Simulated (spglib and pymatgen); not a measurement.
Space group P6₃/mmc (No. 194); a = 7.0087 Å, b = 7.0087 Å, c = 5.4249 Å, α = 90.00°, β = 90.00°, γ = 120.00°

```
atom  site  symmetry       x       y       z
----  ----  --------  ------  ------  ------
Tm      6h       mm2  0.1685  0.3371  0.2500
Sc      2d      -6m2  0.6667  0.3333  0.2500
```

### Question
Which reflections appear in the electron diffraction pattern down [001]?

### Answer
one of each Friedel pair, out to 0.44 1/Å (kinematic intensities, thin crystal, no double diffraction; above 0.5 % of the strongest):

| hkl | g (1/Å) | d (Å) | I (%) |
|---|---|---|---|
| 100 | 0.165 | 6.070 | 0.7 |
| 1 -1 0 | 0.165 | 6.070 | 0.7 |
| 010 | 0.165 | 6.070 | 0.7 |
| 2 -1 0 | 0.285 | 3.504 | 3.6 |
| 110 | 0.285 | 3.504 | 3.6 |
| 1 -2 0 | 0.285 | 3.504 | 3.6 |
| 200 | 0.330 | 3.035 | 60 |
| 2 -2 0 | 0.330 | 3.035 | 60 |
| 020 | 0.330 | 3.035 | 60 |
| 3 -1 0 | 0.436 | 2.294 | 1.2 |
| 3 -2 0 | 0.436 | 2.294 | 1.2 |
| 210 | 0.436 | 2.294 | 1.2 |
| 2 -3 0 | 0.436 | 2.294 | 1.2 |
| 120 | 0.436 | 2.294 | 1.2 |
| 1 -3 0 | 0.436 | 2.294 | 1.2 |

Coordinates from mp-1187674 of the Materials Project (computed, not measured). Analysis: spglib and pymatgen, 0.01 Å.
